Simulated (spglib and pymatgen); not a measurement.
**Ca3TlN in Pm-3m**

Space group Pm-3m (No. 221); a = 4.954 Å, b = 4.954 Å, c = 4.954 Å, α = 90.00°, β = 90.00°, γ = 90.00°

| atom | site | symmetry | x | y | z |
|---|---|---|---|---|---|
| Ca | 3c | 4/mm.m | 0.0000 | 0.5000 | 0.5000 |
| Tl | 1a | m-3m | 0.0000 | 0.0000 | 0.0000 |
| N | 1b | m-3m | 0.5000 | 0.5000 | 0.5000 |

The cell is strained by +3 % along [001]; perpendicular directions and fractional coordinates are kept.

### Question
Give the symmetry of the changed crystal and its independent sites.

### Answer
Tetragonal, point group 4/mmm (order 16, from 48), Pearson symbol tP5. Sites in one of the equivalent settings:

Space group P4/mmm (No. 123); a = b = 4.9538 Å, c = 5.1024 Å, α = β = γ = 90.00°

```
atom  site  symmetry       x       y       z
----  ----  --------  ------  ------  ------
Ca      1c     4/mmm  0.5000  0.5000  0.0000
Ca      2e      mmm.  0.0000  0.5000  0.5000
Tl      1a     4/mmm  0.0000  0.0000  0.0000
N       1d     4/mmm  0.5000  0.5000  0.5000
```

The structure is the DFT-relaxed one (GGA, GGA+U or r2SCAN) of Materials Project entry mp-10554. By spglib and pymatgen, symprec 0.01 Å.
